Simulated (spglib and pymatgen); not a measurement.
An unreduced description of a crystal follows.

```
CELL_PARAMETERS angstrom
     -5.85226    -0.47641     1.96097
     -9.75724    11.74374     1.07992
     -4.72043    -3.56967    -3.21674
ATOMIC_POSITIONS crystal
  H  0.49877 0.09962 0.95959
  H  0.46437 0.48252 0.72999
  H  0.85017 0.34162 0.71059
  H  0.33697 0.98252 0.96399
  H  0.83417 0.59962 0.96859
  H  0.51477 0.84162 0.70159
  H  0.11437 0.63612 0.66589
  H  0.86577 0.91752 0.67309
  H  0.23457 0.80512 0.00429
  H  0.01197 0.45872 0.70619
  H  0.15337 0.02372 0.77929
  H  0.48317 0.52372 0.99709
  H  0.19557 0.41752 0.89089
  H  0.07257 0.13612 0.33529
  H  0.27637 0.30512 0.33489
  H  0.88457 0.95872 0.94019
  O  0.92917 0.28032 0.77479
  O  0.18737 0.39182 0.02689
  O  0.37217 0.54942 0.18449
  O  0.10717 0.49622 0.65509
  O  0.68097 0.78032 0.51479
  O  0.16157 0.04942 0.64329
  O  0.81687 0.19892 0.46389
  O  0.53207 0.24232 0.20629
  O  0.63937 0.99622 0.06629
  O  0.23007 0.74232 0.00729
  O  0.41977 0.16092 0.89539
  O  0.66797 0.66092 0.15539
  O  0.11887 0.69892 0.66289
  O  0.24177 0.94502 0.01509
  O  0.97677 0.89182 0.48569
  O  0.70957 0.44502 0.60389
  Sn 0.17447 0.72062 0.33509
  Sn 0.67447 0.22062 0.83509
  Sr 0.77017 0.59092 0.47899
  Sr 0.75137 0.35032 0.23839
  Sr 0.57877 0.85032 0.19119
  Sr 0.59757 0.09092 0.43179
```

### Question
Reduce this cell to its standard setting and name the space group.

### Answer
Monoclinic, point group 2/m, Pearson symbol mP38; the primitive cell holds 38 atoms. Sites, in one of the equivalent choices of origin:

Space group P2₁/c (No. 14); a = 6.137 Å, b = 11.300 Å, c = 6.190 Å, α = γ = 90.00°, β = 113.76°

| atom | site | symmetry | x | y | z |
|---|---|---|---|---|---|
| Sr | 4e | 1 | 0.2736 | 0.6297 | 0.1099 |
| Sn | 2a | -1 | 0.0000 | 0.0000 | 0.0000 |
| H | 4e | 1 | 0.1411 | 0.1969 | 0.2262 |
| H | 4e | 1 | 0.2455 | 0.3790 | 0.3278 |
| H | 4e | 1 | 0.5847 | 0.4155 | 0.3138 |
| H | 4e | 1 | 0.3670 | 0.2619 | 0.0533 |
| O | 4e | 1 | 0.0206 | 0.6712 | 0.3759 |
| O | 4e | 1 | 0.1200 | 0.4403 | 0.2459 |
| O | 4e | 1 | 0.6505 | 0.4783 | 0.2495 |
| O | 4e | 1 | 0.4556 | 0.2756 | 0.4717 |

Structure: Materials Project mp-1198515, relaxed with DFT. (spglib and pymatgen; tolerance 0.01 Å.)
